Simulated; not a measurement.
Bond stretch in SMILES C#C. The C1–H4 bond (C1 also carries C; H4 carries nothing else) is pulled apart rigidly from the PBE0/def2-TZVP optimised geometry.

Level of theory: FIC MRCISD+Q on CASSCF(10,10)/cc-pVTZ, frozen core.

Task: Relative to R = 1.06 Å, what are the energies at R = 0.91, 2.12, 3.22, 3.71 Å?

Result: 61.3 kJ/mol at 0.91 Å, 450.8 kJ/mol at 2.12 Å, 569.4 kJ/mol at 3.22 Å, 573.5 kJ/mol at 3.71 Å.
